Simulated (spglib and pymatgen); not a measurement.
Space group R-3m, hexagonal axes (No. 166); a = b = 4.3611 Å, c = 42.6653 Å, α = β = 90.00°, γ = 120.00°

```
atom  site  symmetry       x       y       z
----  ----  --------  ------  ------  ------
Sn      3a       -3m  0.0000  0.0000  0.0000
Sb      6c        3m  0.0000  0.0000  0.4241
Te      6c        3m  0.0000  0.0000  0.1296
Te      6c        3m  0.0000  0.0000  0.2890
```

What layers does a cut along (001) meet, and what is the surface unit cell?

Surface mesh 4.361 Å × 4.361 Å, angle 120.0°, area 16.47 Å². The stacking repeats (up to a lateral shift) every 14.222 Å. Layers (atoms within 0.1 Å grouped), per mesh:

```tsv
layer	height (Å)	atoms	gap to next (Å)
1	0.00	Te	1.66
2	1.66	Sb	1.98
3	3.64	Te	1.89
4	5.53	Sn	1.89
5	7.42	Te	1.98
6	9.40	Sb	1.66
7	11.06	Te	3.16
```

Coordinates from mp-27947 of the Materials Project (computed, not measured). (spglib and pymatgen; tolerance 0.01 Å.)
